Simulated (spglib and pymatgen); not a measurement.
```
CELL_PARAMETERS angstrom
      7.83811     0.00000     0.00000
     -3.91905     6.78800     0.00000
      0.00000     0.00000     4.03485
ATOMIC_POSITIONS crystal
  La 0.40056 0.40056 0.50000
  La 0.00000 0.59944 0.50000
  La 0.59944 0.00000 0.50000
  Hg 0.74062 0.74062 0.00000
  Hg 0.00000 0.25938 0.00000
  Hg 0.25938 0.00000 0.00000
  Pd 0.66667 0.33333 0.00000
  Pd 0.33333 0.66667 0.00000
  Pd 0.00000 0.00000 0.50000
```

Task: Compute the reciprocal basis b1, b2, b3 (a_i·b_j = 2π δ_ij).

Result: rows in 1/Å:
```
0.8016  0.4628  0.0000
0.0000  0.9256  0.0000
0.0000  0.0000  1.5572
```

Zone volume 1.155 Å⁻³.

Task: How many irreducible k-points remain of a Γ-centred 7×7×11 mesh, with time reversal?

Result: 48 of 539.

Task: Give a standard band path and its points in this reciprocal basis.

Result: This is not unique; one that fits is the path of Hinuma et al. (seekpath, lattice type hP2): Γ–M, M–K, K–Γ, Γ–A, A–L, L–H, H–A, L–M, H–K.

```json
[
 {"point": "Γ", "k1": "0.0000", "k2": "0.0000", "k3": "0.0000"},
 {"point": "M", "k1": "0.5000", "k2": "0.0000", "k3": "0.0000"},
 {"point": "K", "k1": "0.3333", "k2": "0.3333", "k3": "0.0000"},
 {"point": "A", "k1": "0.0000", "k2": "0.0000", "k3": "0.5000"},
 {"point": "L", "k1": "0.5000", "k2": "0.0000", "k3": "0.5000"},
 {"point": "H", "k1": "0.3333", "k2": "0.3333", "k3": "0.5000"}
]
```

Coordinates from mp-1079780 of the Materials Project (computed, not measured). Analysis: spglib and pymatgen, 0.01 Å.
